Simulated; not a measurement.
# WSO (2H monolayer (Janus)): converging the G0W0 gap, part 2 of 2

Wanted: a G0W0 gap for WSO (2H monolayer (Janus)) that is converged in bands and cutoff, or an estimate of the limit.

G0W0 on PBE, plane waves, PAW; PAW set soft_1. Known limits of the many-body steps: not at the basis limit; coarse mesh for a sheet; no spin-orbit coupling.

So far. Step 5 (802 empty bands, screening to 135 eV): Against the run with 6×6×1 mesh, 436 empty bands, screening to 90 eV, PAW set soft_1 files, the gap moves by +0.013 eV.

## 6. Changing the k mesh: 3×3×1 mesh, 202 empty bands, screening to 54 eV, PAW set soft_1 files

A second mesh at equal bands and cutoff isolates the sampling error. Bands and cutoff differ from the step before, so it is read against an earlier run that matches them.

input.yaml reads:

```yaml
crystal:
  lattice:
    - [3.0054232082, 0.0, 0.0]
    - [-1.5027116041, 2.6027728474, 0.0]
    - [0.0, 0.0, 28.8]
  atoms:
    - { symbol: W, position: [0.3333333333, 0.6666666667, 0.5081420806] }
    - { symbol: O, position: [0.6666666667, 0.3333333333, 0.5486219072] }
    - { symbol: S, position: [0.6666666667, 0.3333333333, 0.4513780928] }
  periodic: [true, true, false]
kpoints:
  mp_grid: { grid: [3, 3, 1] }
hamiltonian:
  xc: pbe
  pseudopotentials: { kind: paw, paw: { folder: soft_1 } }
scf:
  occupations: { method: fixed }
gw:
  n_empty_bands: 202
  ecut_chi: 54.0
  qp_bands: [v2, c2]
  qp_kpoints: band_edges
  screening: { model: contour_deformation }
```

Launch:

```console
$ dft run input.yaml --threads 4 --pin off --max-ram 17510MiB --backend cpu --events-out ev --progress --plain --runs-dir out
```

Numbers of over 12 decimals in the logs are rounded to 6 here.

What it wrote:

```text
[...]
Crystal: 3 atoms, lattice volume = 225.286 Å³
Basis set: ecut = 420 eV, 4249 PW (Γ)
Bands: 17, of which v1, the nominal top of the filled ones, is band 13 counted from 1 (12 counted from 0)
Symmetry: 6 space group operations
[...]
k-points: 3 of 9 (time reversal used)
[...]
1    14     -3.5461   -13.9994    -3.9449   -18.6887  0.7315    -2.7822    -2.8015  root
     1    15     -3.0991   -16.0753    -4.2018   -21.1642  0.7238    -2.1816    -2.2121  root
     2    12     -8.8722   -22.6438     3.9513   -18.5643  0.6945    -9.0009    -9.0004  root
     2    13     -6.5527   -20.4236     1.6083   -18.8458  0.7315    -6.5222    -6.5222  root
     2    14     -4.0777   -15.7536    -4.0596   -20.6230  0.7263    -3.2447    -3.2678  root
     2    15     -2.5224   -13.6526    -4.2111   -18.6830  0.7258    -1.6770    -1.7031  root
[key lines of the parts left out:]
SCF converged after 14 iterations
Free energy (F): -11856.737408 eV
Fermi energy:    -5.641803 eV
```

It took 5.2 s on 4 threads of Intel Xeon 6975P-C (Granite Rapids), shared host; peak memory 1.2 GiB.

Numbers from this step:

* bands summed: 215
* plane waves in the screening matrix: 197
* G0W0 gap on the mesh: 2.293 eV
* k of the valence top: 0, 0, 0
* k of the conduction bottom: 0.3333, 0.3333, 0
* starting gap on the mesh: 1.564 eV
* least direct G0W0 gap on the computed points: 3.215 eV

Against the run with 6×6×1 mesh, 202 empty bands, screening to 54 eV, PAW set soft_1 files, the gap moves by −0.14 eV.

## 7. Changing the k mesh: 9×9×1 mesh, 202 empty bands, screening to 54 eV, PAW set soft_1 files

Changes to input.yaml since step 6:

```diff
@@ -11,3 +11,3 @@
 kpoints:
-  mp_grid: { grid: [3, 3, 1] }
+  mp_grid: { grid: [9, 9, 1] }
 hamiltonian:
```

What it wrote:

```text
[...]
Crystal: 3 atoms, lattice volume = 225.286 Å³
Basis set: ecut = 420 eV, 4249 PW (Γ)
Bands: 17, of which v1, the nominal top of the filled ones, is band 13 counted from 1 (12 counted from 0)
Symmetry: 6 space group operations
[...]
k-points: 12 of 81 (time reversal used)
[...]
1    15     -3.2787   -16.3199    -3.4575   -20.7882  0.7366    -2.2391    -2.2679  root
[...]
11    12     -8.8194   -22.6783     3.8724   -18.5424  0.7033    -9.0851    -9.0829  root
    11    13     -6.5602   -19.9934     1.0803   -18.8675  0.7474    -6.6058    -6.6058  root
    11    14     -4.0596   -16.3626    -3.3985   -20.6422  0.7472    -3.1604    -3.1785  root
    11    15     -2.4802   -13.5832    -4.1247   -18.6832  0.7377    -1.4726    -1.5049  root
[key lines of the parts left out:]
SCF converged after 11 iterations
Free energy (F): -11856.778997 eV
Fermi energy:    -5.612299 eV
```

The job ended after 59 s (4 threads; peak memory 1.5 GiB).

This step gave:

- bands summed: 215
- plane waves in the screening matrix: 197
- G0W0 gap on the mesh: 2.438 eV
- k of the valence top: 0, 0, 0
- k of the conduction bottom: 0.3333, 0.3333, 0
- starting gap on the mesh: 1.553 eV
- least direct G0W0 gap on the computed points: 3.363 eV

Against the run with 3×3×1 mesh, 202 empty bands, screening to 54 eV, PAW set soft_1 files, the gap moves by +0.14 eV.

## 8. Convergence and cost

Times are wall times on 4 threads of Intel Xeon 6975P-C (Granite Rapids), shared host, good to a factor of about two.

```csv
mesh,files,frequency,bands summed,cutoff (eV),start (eV),G0W0 (eV),time,host memory (GiB)
6×6×1,PAW set soft_1,contour deformation,84,27,1.553,2.633,6.7 s,0.72
6×6×1,PAW set soft_1,contour deformation,215,54,1.553,2.436,19 s,1.5
6×6×1,PAW set soft_1,contour deformation,449,90,1.553,2.393,93 s,3.5
6×6×1,PAW set soft_1,contour deformation,815,135,1.553,2.406,5.3 min,7.7
3×3×1,PAW set soft_1,contour deformation,215,54,1.564,2.293,5.2 s,1.2
9×9×1,PAW set soft_1,contour deformation,215,54,1.553,2.438,59 s,1.5
```

The parts of the quasiparticle energy at the two band edges (eV; QP = start + Σx + Σc − Vxc):

```csv
run,edge,start,Σx,Σc,Vxc,Z,QP
84 bands,valence top,-5.61,-20.78,1.67,-19.30,0.75,-5.42
84 bands,conduction bottom,-4.06,-16.30,-3.07,-20.64,0.75,-2.79
215 bands,valence top,-5.61,-20.78,1.48,-19.30,0.74,-5.61
215 bands,conduction bottom,-4.06,-16.30,-3.46,-20.64,0.75,-3.18
449 bands,valence top,-5.61,-20.78,1.28,-19.30,0.73,-5.82
449 bands,conduction bottom,-4.06,-16.30,-3.71,-20.64,0.74,-3.42
815 bands,valence top,-5.61,-20.78,1.11,-19.30,0.73,-5.98
815 bands,conduction bottom,-4.06,-16.30,-3.87,-20.64,0.74,-3.58
```

## 9. Outcome

| Quantity | Value |
| --- | --- |
| 84 bands, 27 eV | 2.633 eV |
| 215 bands, 54 eV | 2.436 eV |
| 449 bands, 90 eV | 2.393 eV |
| 815 bands, 135 eV | 2.406 eV |
| mesh and start | 6×6×1, PBE |

What this shows: From 84 to 815 bands the gap moves by −0.23 eV while the time grows 48-fold. Σc changes by −0.56 eV at the valence top and −0.79 eV at the conduction bottom, so the levels themselves move more than the gap between them. The gap turns back along the series, so no limit is drawn from it. On the 3×3×1 mesh in place of 6×6×1 the gap differs by −0.14 eV, of which +0.01 eV is already in the start. On the 9×9×1 mesh in place of 6×6×1 the gap differs by +0.002 eV, of which −0.001 eV is already in the start. The mesh in the plane is coarse for a sheet; gap and any exciton binding can still move on denser ones. The many-body steps are scalar-relativistic: spin-orbit coupling is not in them.

[Paths, hosts, dates, memory and timing lines, banners, echoed tables and standing remarks are left out of the program output.]

[Logs are printed without paths, hosts, clocks, repeated set-up lines and the standing remarks that a program may print on its own settings, such as how far it seeks lower states.]

[Runs of the session that timed out or met a known fault of the program may be left out.]

[Cells called generated may have been cut or substituted from an entry of the Crystallography Open Database or the Materials Project.]

[Hosts, paths, dates, database ids (printed as entryN), source tags and the programs' standing remarks are cut or masked in the printed files.]
